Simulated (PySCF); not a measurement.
W(O)(S)(Cl)(SH) (ClHOS₂W), SMILES [O]=[W](=[S])([SH])[Cl], multiplicity 1. Atoms are numbered in the order given.

```xyz
6

W      0.1422     0.0626    -0.0823
O      1.4075     0.4701    -1.1456
S      0.9637    -0.5238     1.8076
Cl    -1.2830     1.8319     0.1920
S     -0.8725    -1.8053    -1.0631
H     -1.4294    -2.2746     0.0816
```

Geometry optimised at B3LYP-D3(BJ)/def2-SVP. The multiplicity is an assumed one; no other spin state was optimised. The structure was generated by enumeration; whether it is a known compound was not checked. The def2 effective core potentials stand for the cores of W; spin–orbit coupling is left out. The values are those of a single conformer.

Level of theory: B3LYP-D3(BJ)/def2-SVP (PySCF 2.14.0).

Frequencies are harmonic and unscaled.

| mode | ν (cm⁻¹) | IR (km/mol) | moving atoms (share of kinetic energy) |
|---|---|---|---|
| 1 | 114 | 0.3 | Cl 42 %, S 41 %, W 13 % |
| 2 | 136 | 0.3 | S 42 %, Cl 31 %, W 21 % |
| 3 | 144 | 0.9 | S 79 %, Cl 9 %, W 9 % |
| 4 | 193 | 5.1 | O 70 %, S 10 %, Cl 8 % |
| 5 | 256 | 2.3 | O 65 %, S 21 % |
| 6 | 307 | 22.1 | H 80 %, O 14 % |
| 7 | 391 | 17.8 | S 75 %, W 14 % |
| 8 | 404 | 55.7 | Cl 73 %, W 21 % |
| 9 | 546 | 41.2 | S 81 %, W 16 % |
| 10 | 629 | 16.4 | H 91 % |
| 11 | 1018 | 113.8 | O 92 %, W 8 % |
| 12 | 2653 | 8.5 | H 97 % |
